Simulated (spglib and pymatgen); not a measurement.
Space group P-3m1 (No. 164); a = 4.7705 Å, b = 4.7705 Å, c = 7.8982 Å, α = 90.00°, β = 90.00°, γ = 120.00°

```
atom  site  symmetry       x       y       z
----  ----  --------  ------  ------  ------
Ta      2d       3m.  0.3333  0.6667  0.4231
Fe      1b      -3m.  0.0000  0.0000  0.5000
Fe      1a      -3m.  0.0000  0.0000  0.0000
Fe      6i       .m.  0.3390  0.1695  0.2520
W       2d       3m.  0.3333  0.6667  0.0470
```

Which reflections appear in the electron diffraction pattern down [010]?

one of each Friedel pair, out to 0.55 1/Å (kinematic intensities, thin crystal, no double diffraction; above 0.5 % of the strongest):

```tsv
hkl	g (1/Å)	d (Å)	I (%)
100	0.242	4.131	2.1
002	0.253	3.949	4.3
101	0.273	3.661	1.7
1 0 -1	0.273	3.661	0.6
102	0.350	2.855	1.1
1 0 -2	0.350	2.855	11
003	0.380	2.633	8.6
103	0.450	2.220	100
1 0 -3	0.450	2.220	60
200	0.484	2.066	28
201	0.500	1.998	63
2 0 -1	0.500	1.998	68
004	0.506	1.975	71
202	0.546	1.830	1.4
2 0 -2	0.546	1.830	9.8
```

The structure is the DFT-relaxed one (GGA, GGA+U or r2SCAN) of Materials Project entry mp-1217935. By spglib and pymatgen, symprec 0.01 Å.
